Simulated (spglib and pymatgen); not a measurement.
**YbCuBi in P6₃mc**

Space group P6₃mc (No. 186); a = 4.636 Å, b = 4.636 Å, c = 7.603 Å, α = 90.00°, β = 90.00°, γ = 120.00°

| atom | site | symmetry | x | y | z |
|---|---|---|---|---|---|
| Yb | 2a | 3m. | 0.0000 | 0.0000 | 0.4875 |
| Cu | 2b | 3m. | 0.3333 | 0.6667 | 0.3193 |
| Bi | 2b | 3m. | 0.6667 | 0.3333 | 0.2184 |

All Bi atoms are moved by 0.15 Å along [111], the rest is kept.

Q: What space group results, and how do the sites split?

A: Monoclinic, point group m (order 2, from 12), Pearson symbol mS12. Sites in one of the equivalent settings:

Space group Cc (No. 9); a = 4.636 Å, b = 8.030 Å, c = 7.603 Å, α = 90.00°, β = 90.00°, γ = 90.00°

```
atom  site  symmetry       x       y       z
----  ----  --------  ------  ------  ------
Yb      4a         1  0.0000  0.0000  0.4875
Cu      4a         1  0.0000  0.6667  0.3193
Bi      4a         1  0.0168  0.3333  0.2353
```

Structure: Materials Project mp-22953, relaxed with DFT. Analysis: spglib and pymatgen, 0.01 Å.
